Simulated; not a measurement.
A self-consistent single point of FeAl (P4mm, 2 atoms in the cell) with the unnamed code.

Level of theory: LDA (PW92), default PAW files made with PBE (plane waves; the unnamed code).

The change in words: lattice scaled by 0.98; kpoints.mp_grid.grid: 11 11 11 → 8 8 8; scf.occupations.width: 0.1 eV → 0.05 eV. Reference geometry:
```xyz
2
Lattice="2.9187 0.0000 0.0000 0.0000 2.9187 0.0000 0.0000 0.0000 2.9187" Properties=species:S:1:pos:R:3 pbc="T T T"
Al     1.4594     1.4594     1.5094
Fe     0.0000     0.0000     0.0000
```

Reference input (self-consistent single point, DFT, LDA (PW92), plane waves, default PAW files made with PBE): basis.ecutwfc = 420 eV; kpoints.mp_grid.grid = 11 11 11; hamiltonian.xc = lda; hamiltonian.pseudopotentials = {kind: paw} (the program's default PAW files); scf.occupations.method = fermi_dirac; scf.occupations.width = 0.1 eV. This run's input differs from it in these lines:

Input for the unnamed code:
```diff
@@ -3,7 +3,7 @@
   lattice:
-    - [2.918730, 0.000000, 0.000000]
-    - [0.000000, 2.918730, 0.000000]
-    - [0.000000, 0.000000, 2.918730]
+    - [2.860355, 0.000000, 0.000000]
+    - [0.000000, 2.860355, 0.000000]
+    - [0.000000, 0.000000, 2.860355]
   atoms:
-    - { symbol: Al, position_ang: [1.459365, 1.459365, 1.509366] }
+    - { symbol: Al, position_ang: [1.430178, 1.430178, 1.479178] }
     - { symbol: Fe, position_ang: [0.000000, 0.000000, 0.000000] }
@@ -13,3 +13,3 @@
   mp_grid:
-    grid: [11, 11, 11]
+    grid: [8, 8, 8]
 hamiltonian:
@@ -21,3 +21,3 @@
     method: fermi_dirac
-    width: 0.1
+    width: 0.05
 output:
```

Output (repeated stretches shortened):

```
SCF iter   1: F=—  HF=-4933.602800 eV  |F-HF|=—  |Δ(HF+E_count)|=         —  Δρ=1.27e-2  dr2=1.57e-2  ethr=1.77e-3  ⟨swp⟩=4.5  Hψ=4931  notcnv=0
all-band conjugate gradients solve this SCF's bands
preconditioner: auto → none
SCF iter   2: F=—  HF=-4933.600512 eV  |F-HF|=—  |Δ(HF+E_count)|=   2.29e-3  Δρ=5.14e-3  dr2=2.23e-3  ethr=8.27e-5  ⟨swp⟩=2.0  Hψ=1933  notcnv=0  defer=5
   [... lines left out ...]
SCF iter   4: F=—  HF=-4933.600132 eV  |F-HF|=—  |Δ(HF+E_count)|=   1.81e-5  Δρ=1.67e-4  dr2=4.96e-6  ethr=2.34e-7  ⟨swp⟩=1.6  Hψ=1121  notcnv=0  defer=5
iter 5 did not close the SCF: its close was put off for the readings that it lacked (scf_convergence_deferred on its scf_iter line)
SCF iter   5: F=-4933.600132 eV  HF=-4933.600132 eV  |F-HF|=6.68e-8  |Δ(HF+E_count)|=   5.70e-7  Δρ=2.99e-5  dr2=6.93e-8  ethr=2.61e-8  ⟨swp⟩=1.9  Hψ=1200  notcnv=0  defer=5
SCF iter   6: F=-4933.600132 eV  HF=-4933.600132 eV  |F-HF|=2.94e-8  |Δ(HF+E_count)|=   1.30e-8  Δρ=2.04e-5  dr2=2.98e-8  ethr=3.65e-10  ⟨swp⟩=2.4  Hψ=3618  notcnv=0
SCF 1 converged in 6 iterations: F = -4933.600132 eV  dr2 = 2.98e-8
Free energy (F): -4933.600132 eV
Internal energy: -4933.570929 eV  (E = F + TS)
E sigma→0 (E₀):  -4933.585530 eV
Entropy (-TS):   -0.029203 eV (-14.601 meV/atom)
Fermi energy:    13.843273 eV
--- Forces (eV/Å), atoms counted from 1 ---
  atom   1  Al     0.00000000     0.00000000    -0.37288743
  atom   2  Fe    -0.00000000     0.00000000     0.37289569
--- Stress (GPa, compression-positive) ---
       -9.114225       0.000000       0.000000
        0.000000      -9.114225       0.000000
        0.000000       0.000000      -9.306232
  P = ⅓ Tr σ = -9.1782 GPa (-91.782 kbar)
  The stress holds the Pulay correction. Without it, at fixed plane waves, as pw.x and ABINIT print it: P = -9.3008 GPa
```

The run converged in 6 iterations. Against the reference run the free energy drops by 36.7 meV/atom, the pressure goes from -17.84 to -9.18 GPa and the largest force goes from 0.300 to 0.373 eV/Å. The full log also holds: “iter 5 did not close the SCF: its close was put off for the readings that it lacked (scf_convergence_deferred on its scf_iter line)”.

The starting cell has typed, rounded lattice constants, without a prior relaxation at this level. Its lattice was rescaled by up to half a per cent. One atom was moved a little off its site on purpose. For this run, on top of that: lattice scaled by 0.98. Spin polarisation is off. With a pressure of about -9 GPa the cell is away from its equilibrium volume at this level. The unnamed code's pressure includes its estimate of the finite-basis (Pulay) stress.
